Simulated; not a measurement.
Input for the program: R-wB97X-V/def2-TZVPP on C3H7B (SMILES C=CBC), a point of a torsion scan.

Input for the program:
```yaml
crystal:
  periodic: [false, false, false]
  atoms:
    - {symbol: C, position_ang: [1.59529348, 0.55386056, 0.35902471]}
    - {symbol: C, position_ang: [1.07652682, -0.51775777, -0.24009891]}
    - {symbol: B, position_ang: [-0.43576132, -0.75581423, -0.50172991]}
    - {symbol: C, position_ang: [-1.52482221, 0.20844239, 0.10164936]}
    - {symbol: H, position_ang: [0.97198385, 1.35650997, 0.71995362]}
    - {symbol: H, position_ang: [2.65686481, 0.68491607, 0.51022250]}
    - {symbol: H, position_ang: [1.78166475, -1.27158166, -0.57868838]}
    - {symbol: H, position_ang: [-0.75395933, -1.67132251, -1.16420698]}
    - {symbol: H, position_ang: [-1.37853796, 1.22719137, -0.25660316]}
    - {symbol: H, position_ang: [-1.44376273, 0.26287649, 1.18683860]}
    - {symbol: H, position_ang: [-2.54591225, -0.07707792, -0.13720582]}
basis:
  gaussian:
    orbitals: def2-TZVPP
hamiltonian:
  xc: {name: wB97X-V}
scf: {lower_state_search: off}
```

The log:

```
WARN dft: RAYON_NUM_THREADS=1 ignored (pool sized by the plan → 1); use --threads N
Functional definition: wB97X-V
these checks for a lower state are left out or cut short: stability, starts, cluster_reference, orbital_swaps, neighbouring_geometries, increment
integrals: 0.15 GiB planned
1122 factors; their error is unknown
integrals: 0.18 GiB planned
310 factors; integrals over basis functions are off by at most 1.1e-5 eV
mean field: 1.37 GiB planned
mean field evaluation 1: about -3896.5293 eV, gradient 4.5e1 eV
mean field evaluation 2: about -3899.0953 eV, gradient 2.9e1 eV
mean field evaluation 4: about -3901.0209 eV, gradient 1.1e0 eV
mean field evaluation 8: about -3901.0163 eV, gradient 5.1e-1 eV
mean field evaluation 16: about -3901.0166 eV, gradient 2.2e-5 eV
mean field -3901.01664279 eV, -143.3597174185 hartree, gradient 3.9e-6 eV, S^2 0.000000; 0 other end points of the search recorded, 0 dependent functions left out
reference -3901.01664072 eV, -143.3597173423 hartree; 15, 15 occupied and 207, 207 virtual orbitals, 1122 factors
Total energy: -3901.01664072 eV, -143.3597173423 hartree
Checks for a lower state left out: stability, starts, cluster_reference, orbital_swaps, neighbouring_geometries, increment
```

The run converged.

Cost: about 7 core-seconds (a rough figure).
